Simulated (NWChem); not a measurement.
|  | SMILES | formula | geometry optimised at |
|---|---|---|---|
| A | [CH3][Zn][CH3] | C2H6Zn | PBE0/def2-SVP |
| B | [PH2][Al]([PH2])[PH2] | AlP3H6 | B3LYP/6-31G* (spherical d) |
| C | [CH3][W](=[O])(=[O])[F] | CH3FO2W | PBE0/def2-SVP |
| D | O[SiH3] | SiH4O | PBE0/def2-SVP |

Problem. Rank by dipole moment, lowest first, as NWChem gives it at PBE/def2-SVP; def2 core potentials past Kr. Flexible species stand in one conformer each, which need not be the lowest.

Solution. A (0.00 D), B (0.79 D), D (1.35 D), C (2.83 D)
